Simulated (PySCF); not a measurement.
Gas-phase reaction: 2 BH2 + 2 C4H8 (cyclic) → 2 B(CH3)3 + C2H2 (acetylene)

Method: PySCF energies plus ideal-gas RRHO corrections (1 bar). S°(298 K) at PBE0/def2-TZVP differs from the NASA 1993 table for BH2 (+14 J/mol/K); whether the harmonic model or the table's entry is off was not settled. † marks an energy on the PBE0/def2-TZVP geometry and frequencies. Open shells (unrestricted): BH2 (multiplicity 2); the rest are closed-shell singlets. Methyl groups turn as free rotors in B(CH3)3. The harmonic model lacks anharmonicity and excited electronic states, which grow with temperature; levels with a mode under 35 cm⁻¹ are left out.

ΔH° and ΔS° at 298 K: BLYP/def2-TZVP† -715 kJ, -79 J/K; HF/def2-TZVP† -579 kJ, -79 J/K; PBE0/def2-QZVP† -666 kJ, -79 J/K; PBE0/def2-SVP† -645 kJ, -79 J/K; ωB97X-V/def2-TZVP† -672 kJ, -79 J/K.

Q: With the heat capacities included, give log10 K (1 bar) at 600, 800, 1400, 1600, 2000 K from BLYP/def2-TZVP†, HF/def2-TZVP†, PBE0/def2-QZVP†, PBE0/def2-SVP†, ωB97X-V/def2-TZVP†.

A: 
```csv
T (K),BLYP/def2-TZVP†,HF/def2-TZVP†,PBE0/def2-QZVP†,PBE0/def2-SVP†,ωB97X-V/def2-TZVP†
600,58.3,46.4,54.0,52.2,54.6
800,42.8,33.9,39.6,38.2,40.0
1400,22.9,17.8,21.1,20.3,21.3
1600,19.5,15.1,18.0,17.3,18.2
2000,14.9,11.3,13.6,13.1,13.8
```
